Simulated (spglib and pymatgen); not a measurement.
Simulated powder pattern, Cu Kα1, λ = 1.54056 Å (kinematic, ideal powder, no thermal factors, no anomalous dispersion; the 14 strongest lines at most, above 1 %, up to 2θ = 90°):

| 2θ (°) | I/Imax (%) |
|---|---|
| 28.49 | 98 |
| 28.60 | 100 |
| 33.06 | 46 |
| 33.11 | 21 |
| 47.31 | 17 |
| 47.49 | 58 |
| 47.59 | 14 |
| 56.22 | 30 |
| 56.35 | 12 |
| 56.40 | 38 |
| 58.96 | 9.2 |
| 59.20 | 9.4 |
| 76.63 | 9.7 |
| 76.79 | 9.2 |

Task: To which candidate does the pattern belong?
A) SmSbO4, P2₁/c (No. 14), a = 7.6403 Å, b = 5.4494 Å, c = 7.5924 Å, α = γ = 90.00°, β = 99.68°
B) Sm3Cu3Sb4, I-43d (No. 220), a = b = c = 9.6633 Å, α = β = γ = 90.00°
C) Sm3SbO7, C222₁ (No. 20), a = 7.6367 Å, b = 10.8135 Å, c = 7.6792 Å, α = β = γ = 90.00°
D) Sm3FeO6, Cmc2₁ (No. 36), a = 9.0676 Å, b = 11.3705 Å, c = 5.5505 Å, α = β = γ = 90.00°

Result: C, Sm3SbO7, C222₁ (No. 20), a = 7.6367 Å, b = 10.8135 Å, c = 7.6792 Å, α = β = γ = 90.00°

Other candidates: Sm3FeO6, DFT-relaxed, Materials Project mp-1105484; Sm3Cu3Sb4, DFT-relaxed, Materials Project mp-1188666; SmSbO4, DFT-relaxed, Materials Project mp-13196.

Coordinates from mp-1191597 of the Materials Project (computed, not measured). Worked out with spglib and pymatgen to 0.01 Å.
